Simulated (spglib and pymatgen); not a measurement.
Sr₂CoOsO₆: one structure

Space group I4/m (No. 87); a = 5.558 Å, b = 5.558 Å, c = 8.179 Å, α = 90.00°, β = 90.00°, γ = 90.00°

| atom | site | symmetry | x | y | z |
|---|---|---|---|---|---|
| Sr | 4d | -4.. | 0.0000 | 0.5000 | 0.2500 |
| Co | 2a | 4/m.. | 0.0000 | 0.0000 | 0.0000 |
| Os | 2b | 4/m.. | 0.0000 | 0.0000 | 0.5000 |
| O | 4e | 4.. | 0.0000 | 0.0000 | 0.2624 |
| O | 8h | m.. | 0.2230 | 0.2886 | 0.0000 |

Problem. List the strongest reflections for Cu Kα radiation (λ = 1.54184 Å).

Solution. Simulated powder pattern, Cu Kα, λ = 1.54184 Å (kinematic, ideal powder, no thermal factors, no anomalous dispersion; the 30 strongest lines at most, above 1 %, up to 2θ = 90°):

```json
[
 {"2θ (°)": "19.31", "I/Imax (%)": "36", "hkl": "(101)"},
 {"2θ (°)": "21.73", "I/Imax (%)": "5.0", "hkl": "(002)"},
 {"2θ (°)": "22.63", "I/Imax (%)": "8.6", "hkl": "(110)"},
 {"2θ (°)": "31.57", "I/Imax (%)": "100", "hkl": "(112)"},
 {"2θ (°)": "32.21", "I/Imax (%)": "50", "hkl": "(200)"},
 {"2θ (°)": "36.72", "I/Imax (%)": "6.5", "hkl": "(103)"},
 {"2θ (°)": "37.83", "I/Imax (%)": "14", "hkl": "(211)+(121)"},
 {"2θ (°)": "44.30", "I/Imax (%)": "17", "hkl": "(004)"},
 {"2θ (°)": "46.20", "I/Imax (%)": "29", "hkl": "(220)"},
 {"2θ (°)": "49.63", "I/Imax (%)": "5.7", "hkl": "(213)+(123)"},
 {"2θ (°)": "50.30", "I/Imax (%)": "1.9", "hkl": "(114)"},
 {"2θ (°)": "50.51", "I/Imax (%)": "2.9", "hkl": "(301)"},
 {"2θ (°)": "52.03", "I/Imax (%)": "2.0", "hkl": "(310)+(130)"},
 {"2θ (°)": "55.82", "I/Imax (%)": "21", "hkl": "(204)"},
 {"2θ (°)": "57.03", "I/Imax (%)": "40", "hkl": "(312)+(132)"},
 {"2θ (°)": "58.85", "I/Imax (%)": "2.4", "hkl": "(105)"},
 {"2θ (°)": "60.41", "I/Imax (%)": "1.6", "hkl": "(303)"},
 {"2θ (°)": "61.18", "I/Imax (%)": "4.0", "hkl": "(321)+(231)"},
 {"2θ (°)": "65.93", "I/Imax (%)": "19", "hkl": "(224)"},
 {"2θ (°)": "67.40", "I/Imax (%)": "8.6", "hkl": "(400)"},
 {"2θ (°)": "68.69", "I/Imax (%)": "2.9", "hkl": "(215)+(125)"},
 {"2θ (°)": "70.13", "I/Imax (%)": "2.5", "hkl": "(323)+(233)"},
 {"2θ (°)": "70.85", "I/Imax (%)": "2.7", "hkl": "(141)+(411)"},
 {"2θ (°)": "73.54", "I/Imax (%)": "9.3", "hkl": "(116)"},
 {"2θ (°)": "76.33", "I/Imax (%)": "7.8", "hkl": "(332)"},
 {"2θ (°)": "76.68", "I/Imax (%)": "9.0", "hkl": "(240)+(420)"},
 {"2θ (°)": "79.28", "I/Imax (%)": "1.8", "hkl": "(143)+(413)"},
 {"2θ (°)": "84.26", "I/Imax (%)": "9.2", "hkl": "(404)"},
 {"2θ (°)": "86.81", "I/Imax (%)": "1.8", "hkl": "(325)+(235)"},
 {"2θ (°)": "88.84", "I/Imax (%)": "2.2", "hkl": "(431)+(501)"}
]
```

Coordinates from mp-1079403 of the Materials Project (computed, not measured). By spglib and pymatgen, symprec 0.01 Å.
